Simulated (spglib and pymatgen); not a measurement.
**LaVO4 in I4₁/amd**

```cif
data_La4O16V4
_chemical_formula_sum 'La4 V4 O16'
_space_group_name_H-M_alt 'I41/amd :1'
_space_group_IT_number 141
_space_group_name_Hall 'I 4bw 2bw -1bw'
_cell_length_a 7.46195
_cell_length_b 7.46195
_cell_length_c 6.55187
_cell_angle_alpha 90.000
_cell_angle_beta 90.000
_cell_angle_gamma 90.000
loop_
_atom_site_label
_atom_site_type_symbol
_atom_site_symmetry_multiplicity
_atom_site_Wyckoff_symbol
_atom_site_fract_x
_atom_site_fract_y
_atom_site_fract_z
_atom_site_occupancy
La1 La 4 a 0.00000 0.00000 0.00000 1
V1 V 4 b 0.00000 0.00000 0.50000 1
O1 O 16 h 0.32234 0.00000 0.08274 1
```

Task: What layers does a cut along (110) meet, and what is the surface unit cell?

Result: Surface mesh 6.211 Å × 6.211 Å, angle 116.3°, area 34.57 Å². The stacking repeats (up to a lateral shift) every 5.276 Å. Layers (atoms within 0.1 Å grouped), per mesh:

```json
[
 {"layer": "1", "height (Å)": "0.00", "atoms": "O2", "formal charge": "-4", "gap to next (Å)": "0.76"},
 {"layer": "2", "height (Å)": "0.76", "atoms": "O2", "formal charge": "-4", "gap to next (Å)": "0.94"},
 {"layer": "3", "height (Å)": "1.70", "atoms": "La V", "formal charge": "+8", "gap to next (Å)": "0.94"},
 {"layer": "4", "height (Å)": "2.64", "atoms": "O2", "formal charge": "-4", "gap to next (Å)": "0.76"},
 {"layer": "5", "height (Å)": "3.40", "atoms": "O2", "formal charge": "-4", "gap to next (Å)": "0.94"},
 {"layer": "6", "height (Å)": "4.34", "atoms": "La V", "formal charge": "+8", "gap to next (Å)": "0.94"}
]
```

With formal charges La +3, V +5, O -2: the layers are charged, but a repeat unit that starts at layer 5 has no dipole, Tasker type II (non-polar for that cut).

Structure: Materials Project mp-19162, relaxed with DFT. By spglib and pymatgen, symprec 0.01 Å.
